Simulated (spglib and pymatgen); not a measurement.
```cif
data_F12Pb4Rb4
_chemical_formula_sum 'Rb4 Pb4 F12'
_space_group_name_H-M_alt 'Cc'
_space_group_IT_number 9
_space_group_name_Hall 'C -2yc'
_cell_length_a 11.03985
_cell_length_b 6.82987
_cell_length_c 6.39039
_cell_angle_alpha 90.000
_cell_angle_beta 121.863
_cell_angle_gamma 90.000
loop_
_atom_site_label
_atom_site_type_symbol
_atom_site_symmetry_multiplicity
_atom_site_Wyckoff_symbol
_atom_site_fract_x
_atom_site_fract_y
_atom_site_fract_z
_atom_site_occupancy
Rb1 Rb 4 a 0.45952 0.74848 0.26243 1
Pb1 Pb 4 a 0.20348 0.24936 0.01185 1
F1 F 4 a 0.46304 0.33861 0.32151 1
F2 F 4 a 0.13254 0.50307 0.16583 1
F3 F 4 a 0.22114 0.08541 0.34657 1
```

Which lines does a powder of this crystal give with Ag Kα radiation (λ = 0.560885 Å)?

Simulated powder pattern, Ag Kα, λ = 0.560885 Å (kinematic, ideal powder, no thermal factors, no anomalous dispersion; the 30 strongest lines at most, above 1 %, up to 2θ = 30°):

```csv
2θ (°),d (Å),I/Imax (%),hkl
6.86,4.688,25,(200)
6.90,4.662,48,(-1 1 1)
9.42,3.415,52,(020)
9.52,3.380,100,(111)
9.94,3.236,92,(-3 1 1)
10.09,3.189,45,(-2 0 2)
13.74,2.344,29,(400)
13.82,2.331,57,(-2 2 2)
16.41,1.965,33,(131)
16.58,1.945,16,(202)
16.66,1.935,30,(-3 3 1)
16.69,1.933,29,(420)
16.95,1.903,28,(-1 1 3)
17.56,1.837,12,(-6 0 2)
17.68,1.825,24,(-5 1 3)
18.91,1.707,9.9,(040)
19.10,1.690,19,(222)
19.96,1.618,19,(-6 2 2)
20.26,1.595,9.2,(-4 0 4)
21.47,1.505,12,(-2 4 2)
21.53,1.502,12,(511)
21.63,1.495,12,(-1 3 3)
22.11,1.463,12,(-7 1 1)
22.21,1.456,12,(-5 3 3)
22.38,1.445,14,(-4 2 4)+(042)
23.45,1.380,9.3,(440)
25.14,1.289,9.2,(151)
25.25,1.283,14,(242)+(-8 0 4)
25.30,1.280,9.3,(-3 5 1)
25.41,1.275,9.3,(531)
```

The structure is the DFT-relaxed one (GGA, GGA+U or r2SCAN) of Materials Project entry mp-674508. Analysis: spglib and pymatgen, 0.01 Å.
